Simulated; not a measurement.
Output of an unnamed-code run (abridged):

```
WARN dft: RAYON_NUM_THREADS=1 ignored (pool sized by the plan → 1); use --threads N
Pseudopotentials: kind: paw
Pseudopotential: In, paw, valence charge 13
Pseudopotential: Sb, paw, valence charge 15
Crystal: 4 atoms, lattice volume = 142.270 Å³
Basis set: ecut = 420 eV, 2779 PW (Γ)
Bands: 34, of which v1, the nominal top of the filled ones, is band 28 counted from 1 (27 counted from 0)
Symmetry: 4 space group operations
Space group: Cmc21 (ITA 36), of the structure as read, at distance tolerance 5.2e-5 Å
k-points: 48 of 196 (time reversal used)
PAW frozen core: In, regenerated for the run's functional, and the local potential with it
PAW frozen core: Sb, regenerated for the run's functional, and the local potential with it
Initial density: superposition of atomic densities (neutral atoms: chi_scale 0, normalization atom), corrected by the library's trained network
Initial wavefunctions: pseudopotential atomic-orbital guess
Eigensolver: davidson
Functional: x = slater, c = lda
SCF iter   1: F=—  HF=-23586.217413 eV  |F-HF|=—  |Δ(HF+E_count)|=         —  Δρ=6.79e-3  dr2=3.93e-2  ethr=1.77e-3  ⟨swp⟩=6.4  Hψ=7446  notcnv=0
all-band conjugate gradients solve this SCF's bands
preconditioner: auto → Kerker (q_TF=auto, 2.336 Å⁻¹)
SCF iter   2: F=—  HF=-23586.205417 eV  |F-HF|=—  |Δ(HF+E_count)|=   1.20e-2  Δρ=3.24e-3  dr2=1.15e-2  ethr=7.03e-5  ⟨swp⟩=2.1  Hψ=2884  notcnv=0
SCF iter   3: F=—  HF=-23586.202328 eV  |F-HF|=—  |Δ(HF+E_count)|=   3.09e-3  Δρ=4.99e-4  dr2=5.98e-4  ethr=2.06e-5  ⟨swp⟩=3.0  Hψ=2940  notcnv=0  defer=2
SCF iter   4: F=—  HF=-23586.202304 eV  |F-HF|=—  |Δ(HF+E_count)|=   2.42e-5  Δρ=1.93e-4  dr2=1.14e-4  ethr=1.07e-6  ⟨swp⟩=2.0  Hψ=1944  notcnv=0  defer=2
SCF iter   5: F=—  HF=-23586.202301 eV  |F-HF|=—  |Δ(HF+E_count)|=   3.03e-6  Δρ=7.79e-5  dr2=2.06e-5  ethr=2.04e-7  ⟨swp⟩=3.0  Hψ=2910  notcnv=0  defer=2
SCF iter   6: F=—  HF=-23586.202305 eV  |F-HF|=—  |Δ(HF+E_count)|=   3.69e-6  Δρ=2.61e-5  dr2=2.51e-6  ethr=3.67e-8  ⟨swp⟩=2.0  Hψ=1872  notcnv=0  defer=2
SCF iter   7: F=—  HF=-23586.202305 eV  |F-HF|=—  |Δ(HF+E_count)|=   2.81e-7  Δρ=5.95e-6  dr2=1.04e-7  ethr=4.48e-9  ⟨swp⟩=2.1  Hψ=1922  notcnv=0  defer=2
SCF iter   8: F=-23586.202305 eV  HF=-23586.202305 eV  |F-HF|=4.64e-9  |Δ(HF+E_count)|=   5.64e-8  Δρ=2.21e-6  dr2=1.69e-8  ethr=1.79e-10  ⟨swp⟩=8.8  Hψ=6202  notcnv=0
SCF 1 converged in 8 iterations: F = -23586.202305 eV  dr2 = 1.69e-8
SCF converged after 8 iterations
Free energy (F): -23586.202305 eV
Harris-Foulkes:  -23586.202305 eV  (|F-HF|=4.64e-9)
Internal energy: -23586.201594 eV  (E = F + TS)
E sigma→0 (E₀):  -23586.201950 eV
Entropy (-TS):   -0.000711 eV (-0.178 meV/atom)
Fermi energy:    6.568397 eV
--- Per-component energies (eV) ---
  E_band       = -563.514998
  E_kinetic    = 903.276058
  E_local      = -6544.136543  (includes V_loc(G=0)·N_el)
  E_nonlocal   = 1473.840451
  E_hartree    = 2799.746524
  E_xc         = -701.334256
  E_vxc        = -395.047483  (∫ρ·V_xc dr)
  E_paw        = -16885.943588  (= ΣΔE_a)
  E_vpaw       = -1600.941492  (= ΣTr[D̂ρ^β])
  E_aug_tail   = 0.000046  (compensation charges beyond the density's cutoff)
  E_ewald      = -4633.337004
  E_core_change = 1.686720  (= ΣΔE_core)
  E_smearing   = -0.000711  (= −TS)
  E_closure    = -0.000000  (closes the sum)
  Σ components = -23586.202305   (vs F -23586.202305, Δ=0.00e0)
--- Forces (eV/Å), atoms counted from 1 ---
  atom   1  In     0.00000000    -0.01005354    -0.01585583
  atom   2  In    -0.00000000     0.01005354    -0.01585583
  atom   3  Sb     0.00000000    -0.00023439     0.01585822
  atom   4  Sb    -0.00000000     0.00023439     0.01585822
  max |Σ_I F_I| component: 4.79e-6 eV/Å
--- Stress (GPa, compression-positive) ---
       -2.361867       0.000000      -0.000000
        0.000000      -2.331739       0.000000
       -0.000000       0.000000      -2.413003
  P = ⅓ Tr σ = -2.3689 GPa (-23.689 kbar)
  The stress holds the Pulay correction. Without it, at fixed plane waves, as pw.x and ABINIT print it: P = -2.3923 GPa
--- Band table (eV; the first three rows and the last of 48) ---
  k-point 0: bands = ["-21.9380", "-21.9380", "-21.9351", "-21.9349", "-21.9348", "-21.9346", "-21.9214", "-21.9211", "-21.9204", "-21.9200", "-7.9863", "-7.9449", "-7.9427", "-7.9424", "-7.9305", "-7.9303", "-7.8744", "-7.8743", "-7.8673", [...]
  k-point 1: bands = ["-21.9380", "-21.9380", "-21.9351", "-21.9349", "-21.9348", "-21.9347", "-21.9212", "-21.9209", "-21.9205", "-21.9202", "-7.9802", "-7.9509", "-7.9411", "-7.9409", "-7.9325", "-7.9324", "-7.8731", "-7.8730", "-7.8681", [...]
  k-point 2: bands = ["-21.9380", "-21.9380", "-21.9350", "-21.9350", "-21.9347", "-21.9347", "-21.9209", "-21.9209", "-21.9206", "-21.9206", "-7.9656", "-7.9656", "-7.9370", "-7.9370", "-7.9369", "-7.9369", "-7.8703", "-7.8703", "-7.8702", [...]
  k-point 47: bands = ["-21.9377", "-21.9377", "-21.9348", "-21.9348", "-21.9343", "-21.9343", "-21.9207", "-21.9207", "-21.9200", "-21.9200", "-8.0000", "-8.0000", "-7.9203", "-7.9203", "-7.9182", "-7.9182", "-7.8772", "-7.8772", "-7.8671", [...]
```

The structure:

```xyz
4
Lattice="2.3195 -4.0146 0.0000 2.3195 4.0146 0.0000 0.0000 0.0000 7.6391" Properties=species:S:1:pos:R:3 pbc="T T T"
In     2.3195     1.3499     3.7291
In     2.3195    -1.3499     7.5486
Sb     2.3195     1.3288     6.5838
Sb     2.3195    -1.3288     2.7642
```

Write an input that gives this output.

Other spellings and defaults could give the same log, and not every line can be read from it. The input that was run (DFT, LDA (PW92), plane waves, default PAW files made with PBE):

Input for the unnamed code:
```yaml
crystal:
  lattice:
    - [2.319483, -4.014633, 0.000000]
    - [2.319483, 4.014633, 0.000000]
    - [0.000000, 0.000000, 7.639149]
  atoms:
    - { symbol: In, position: [0.331880, 0.668120, 0.488150] }
    - { symbol: In, position: [0.668120, 0.331880, 0.988150] }
    - { symbol: Sb, position: [0.334500, 0.665500, 0.861850] }
    - { symbol: Sb, position: [0.665500, 0.334500, 0.361850] }
basis:
  ecutwfc: 420.0
kpoints:
  mp_grid: { grid: [7, 7, 4] }
hamiltonian:
  xc: lda
  pseudopotentials: { kind: paw }
scf:
  occupations: { method: gaussian, width: 0.1 }
output:
  forces: true
  eigenvalues: true
  stress: true
```

The starting cell comes from a database of computed structures (which also holds hypothetical and non-ambient phases and stackings), without a prior relaxation at this level. Its lattice was rescaled by up to half a per cent. Spin-orbit coupling is off. The unnamed code's pressure includes its estimate of the finite-basis (Pulay) stress. The run gives no clean gap (levels at the Fermi energy touch, overlap or are partly filled at this smearing), which alone does not show that the compound is a metal.

The unnamed code is a quantum-chemistry and plane-wave program.
